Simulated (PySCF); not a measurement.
Gas-phase reaction: BHF2 + O → BF2OH

Computed with PySCF and rigid-rotor harmonic-oscillator thermochemistry at 1 bar. † marks an energy on the PBE0/def2-TZVP geometry and frequencies; other levels use their own. MP2 and CCSD(T) freeze the core. Open shells (unrestricted): O (multiplicity 3, electronic degeneracy 9); the rest are closed-shell singlets. Spin-orbit splitting is ignored; it lowers the true energy and changes the entropy of O. B3LYP is the form with VWN-RPA correlation. BF2OH: computed as isolated molecules; such fragments, hydroxides, amides, oligomers or adducts are transient or little studied in the gas. MP2 isn't extrapolated to the basis-set limit; its ΔH°(298 K) is -602.0 kJ in def2-SVP and -623.9 kJ in def2-TZVPP. CCSD(T) isn't extrapolated to the basis-set limit; its ΔH°(298 K) is -567.0 kJ in def2-SVP and -586.1 kJ in def2-TZVPP. The harmonic model lacks anharmonicity and excited electronic states, which grow with temperature; levels with a mode under 35 cm⁻¹ are left out. Internal rotation in BF2OH is treated as a harmonic vibration of one conformer, which makes the entropy rough.

ΔH° and ΔS° at 298 K: B3LYP/def2-TZVP† -588 kJ, -134 J/K; CCSD(T)/def2-TZVPP† -586 kJ, -134 J/K; MP2/def2-TZVPP† -624 kJ, -134 J/K; PBE/def2-SVP -636 kJ, -133 J/K; PBE0/def2-QZVP† -601 kJ, -134 J/K; PBE0/def2-TZVP -597 kJ, -134 J/K.

Question: With the heat capacities included, give log10 K (1 bar) at 1000, 1200, 1400, 2000, 2500 K from B3LYP/def2-TZVP†, CCSD(T)/def2-TZVPP†, MP2/def2-TZVPP†, PBE/def2-SVP, PBE0/def2-QZVP†, PBE0/def2-TZVP.

Answer: 
| T (K) | B3LYP/def2-TZVP† | CCSD(T)/def2-TZVPP† | MP2/def2-TZVPP† | PBE/def2-SVP | PBE0/def2-QZVP† | PBE0/def2-TZVP |
|---|---|---|---|---|---|---|
| 1000 | 23.7 | 23.6 | 25.5 | 26.2 | 24.3 | 24.1 |
| 1200 | 18.5 | 18.5 | 20.1 | 20.7 | 19.1 | 18.9 |
| 1400 | 14.9 | 14.8 | 16.2 | 16.7 | 15.4 | 15.2 |
| 2000 | 8.3 | 8.2 | 9.2 | 9.6 | 8.6 | 8.5 |
| 2500 | 5.2 | 5.2 | 6.0 | 6.3 | 5.5 | 5.4 |
